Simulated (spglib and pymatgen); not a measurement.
**BaYbFe4O7: a form to analyse**

Space group I-4 (No. 82); a = 6.430 Å, b = 6.430 Å, c = 9.040 Å, α = 90.00°, β = 90.00°, γ = 90.00°

```json
[
 {"atom": "Ba", "site": "2d", "symmetry": "-4..", "x": "0.5000", "y": "0.0000", "z": "0.2500"},
 {"atom": "Yb", "site": "2a", "symmetry": "-4..", "x": "0.0000", "y": "0.0000", "z": "0.0000"},
 {"atom": "Fe", "site": "8g", "symmetry": "1", "x": "0.0225", "y": "0.2387", "z": "0.3831"},
 {"atom": "O", "site": "8g", "symmetry": "1", "x": "0.7079", "y": "0.2095", "z": "0.0222"},
 {"atom": "O", "site": "4e", "symmetry": "2..", "x": "0.0000", "y": "0.0000", "z": "0.2546"},
 {"atom": "O", "site": "2c", "symmetry": "-4..", "x": "0.0000", "y": "0.5000", "z": "0.2500"}
]
```

Question: Compute the powder pattern for Mo Kα radiation (λ = 0.71073 Å).

Answer: Simulated powder pattern, Mo Kα, λ = 0.71073 Å (kinematic, ideal powder, no thermal factors, no anomalous dispersion; the 30 strongest lines at most, above 1 %, up to 2θ = 45°):

```json
[
 {"2θ (°)": "7.78", "I/Imax (%)": "15", "hkl": "(101)"},
 {"2θ (°)": "12.69", "I/Imax (%)": "31", "hkl": "(200)"},
 {"2θ (°)": "12.73", "I/Imax (%)": "60", "hkl": "(112)"},
 {"2θ (°)": "14.90", "I/Imax (%)": "100", "hkl": "(121)+(211)"},
 {"2θ (°)": "14.97", "I/Imax (%)": "48", "hkl": "(103)"},
 {"2θ (°)": "15.59", "I/Imax (%)": "24", "hkl": "(202)"},
 {"2θ (°)": "19.67", "I/Imax (%)": "7.9", "hkl": "(123)+(213)"},
 {"2θ (°)": "22.10", "I/Imax (%)": "31", "hkl": "(132)+(312)"},
 {"2θ (°)": "22.16", "I/Imax (%)": "17", "hkl": "(204)"},
 {"2θ (°)": "23.44", "I/Imax (%)": "30", "hkl": "(231)+(321)"},
 {"2θ (°)": "23.48", "I/Imax (%)": "15", "hkl": "(303)"},
 {"2θ (°)": "23.56", "I/Imax (%)": "15", "hkl": "(105)"},
 {"2θ (°)": "25.54", "I/Imax (%)": "19", "hkl": "(400)"},
 {"2θ (°)": "25.62", "I/Imax (%)": "39", "hkl": "(224)"},
 {"2θ (°)": "28.62", "I/Imax (%)": "8.8", "hkl": "(240)+(420)"},
 {"2θ (°)": "28.64", "I/Imax (%)": "6.2", "hkl": "(332)"},
 {"2θ (°)": "28.77", "I/Imax (%)": "6.5", "hkl": "(116)"},
 {"2θ (°)": "29.73", "I/Imax (%)": "14", "hkl": "(413)+(143)"},
 {"2θ (°)": "29.80", "I/Imax (%)": "5.8", "hkl": "(305)"},
 {"2θ (°)": "34.02", "I/Imax (%)": "8.6", "hkl": "(512)+(152)"},
 {"2θ (°)": "34.07", "I/Imax (%)": "9.4", "hkl": "(424)+(244)"},
 {"2θ (°)": "34.14", "I/Imax (%)": "9.0", "hkl": "(316)+(136)"},
 {"2θ (°)": "34.94", "I/Imax (%)": "6.9", "hkl": "(521)+(251)"},
 {"2θ (°)": "34.97", "I/Imax (%)": "12", "hkl": "(343)+(503)"},
 {"2θ (°)": "35.03", "I/Imax (%)": "8.5", "hkl": "(145)+(415)"},
 {"2θ (°)": "35.11", "I/Imax (%)": "8.5", "hkl": "(127)+(217)"},
 {"2θ (°)": "36.44", "I/Imax (%)": "5.0", "hkl": "(440)"},
 {"2θ (°)": "38.75", "I/Imax (%)": "6.7", "hkl": "(532)+(352)"},
 {"2θ (°)": "39.57", "I/Imax (%)": "5.4", "hkl": "(161)+(611)"},
 {"2θ (°)": "39.64", "I/Imax (%)": "7.6", "hkl": "(505)+(345)"}
]
```

The structure is the DFT-relaxed one (GGA, GGA+U or r2SCAN) of Materials Project entry mp-1104863. Worked out with spglib and pymatgen to 0.01 Å.
